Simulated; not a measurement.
## Converging the k-point mesh at a smearing width of 0.05 eV: LaTe (Fm-3m, 2 atoms in the cell)

```
LaTe
1.0
    0.00000     3.23089     3.23089
    3.23089     0.00000     3.23089
    3.23089     3.23089     0.00000
La Te
1 1
Direct
  0.00000   0.00000   0.00000
  0.50000   0.50000   0.50000
```

Level of theory: PBEsol, default PAW files made with PBE (plane waves).

Base settings: basis.ecutwfc = 30.9 Ry; kpoints.mp_grid.grid = 9 9 9; hamiltonian.xc = pbesol; hamiltonian.pseudopotentials = {kind: paw} (the program's default PAW files); scf.occupations.method = gaussian; scf.occupations.width = 0.0073 Ry.

In this ladder: scf.occupations.width = 0.0037 Ry.

The second cell is the first with its lattice scaled by 0.98.

The count of work is k-points × plane waves × bands × iterations; it is no time. 

The starting cell comes from a database of computed structures (which also holds hypothetical and non-ambient phases and stackings), without a prior relaxation at this level. Its lattice was rescaled by up to half a per cent. The program's pressure includes its estimate of the finite-basis (Pulay) stress.

| kpoints.mp_grid.grid | free energy less the last step's (meV/atom) | energy of the compressed cell less the first (meV/atom) | pressure (GPa) | count of work / last |
|---|---|---|---|---|
| 3 3 3 | 44.82 | 3.14 | -1.53 | 0.012 |
| 4 4 4 | -4.76 | -2.32 | -1.94 | 0.024 |
| 5 5 5 | -3.05 | -2.29 | -1.93 | 0.035 |
| 6 6 6 | -8.14 | -2.52 | -1.96 | 0.048 |
| 7 7 7 | 3.36 | -1.80 | -1.89 | 0.060 |
| 8 8 8 | 2.02 | -1.57 | -1.88 | 0.10 |
| 10 10 10 | 1.22 | -1.92 | -1.90 | 0.16 |
| 12 12 12 | -1.31 | -2.26 | -1.93 | 0.25 |
| 14 14 14 | 0.38 | -1.95 | -1.91 | 0.36 |
| 17 17 17 | 0.25 | -2.09 | -1.92 | 0.58 |
| 21 21 21 | 0.00 | -2.05 | -1.91 | 1.0 |

Coarsest kpoints.mp_grid.grid that holds the energy of the compressed cell less the first within 2 meV/atom of the last step, with all finer ones: 4 4 4, at 0.024 of the last step's count of work; the step before is off by 5.2 meV/atom.

Coarsest kpoints.mp_grid.grid that holds the pressure within 0.2 GPa of the last step, with all finer ones: 4 4 4, at 0.024 of the last step's count of work; the step before is off by 0.39 GPa.

Coarsest kpoints.mp_grid.grid that holds the free energy within 1 meV/atom of the last step, with all finer ones: 14 14 14, at 0.36 of the last step's count of work; the step before is off by 1.3 meV/atom.

The energy difference between the two cells stays within 1 meV/atom of the last step's from 4 4 4 on, the total only from 14 14 14 on: much of the error is common to both cells and cancels.

Keys are those of the program.
